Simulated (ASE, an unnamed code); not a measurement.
MgSe (rock salt), cell Mg32Se32, with the crystal as the starting point [in the CHGNet run: it stayed crystalline; mean temperature 766 K (target 780 K); density 3.90 g/cm³, volume +8 % from the start crystal's], 780 K. 6 frames were taken from MD with the machine-learned potential CHGNet 0.3.0 (ASE) and computed both with PBE, large-core Se run with the unnamed code and with the machine-learned potential CHGNet 0.3.0.

```yaml
plane_wave_cutoff: 420 eV
k-points: Γ only
Fermi-Dirac width: 0.067 eV
spin: not polarised; no spin-orbit coupling
```

The cell was prepared with CHGNet: settle: 800 steps of 2.0 fs, 780 K, Langevin with a Berendsen-type barostat every 10 steps; hold: 300 steps, 780 K, NVT (Langevin) at the mean cell. A crystal that survives a few picoseconds in a small periodic cell needn't be the stable phase at this temperature. On the run's last frame a denser k-mesh moved the forces by 0.035 eV/Å rms, the static pressure by -0.27 GPa and the free energy by -24 meV/atom, which is about how far such values are converged. Warnings of the run: datasets by core.

Estimate the errors of the potential against DFT for these frames.


```
Quantity                                                  Value
--------------------------------------  -----------------------
rms force component in DFT                            0.61 eV/Å
rms force difference, CHGNet less DFT                0.166 eV/Å
relative force difference                                  27 %
slope of CHGNet against DFT forces                         0.84
rms difference of relative energies                1.9 meV/atom
spread of DFT energies over the frames             6.4 meV/atom
static pressure, CHGNet less DFT                      -0.67 GPa
force difference by element             Mg 0.194, Se 0.133 eV/Å
```
Forces are off by 27 % of their rms size. The potential was trained on another code's PBE and PBE+U relaxation paths of database crystals (MPtrj), so part of the difference is that of settings: a denser k-mesh moves the DFT forces of one frame by 0.035 eV/Å rms and its pressure by -0.27 GPa.
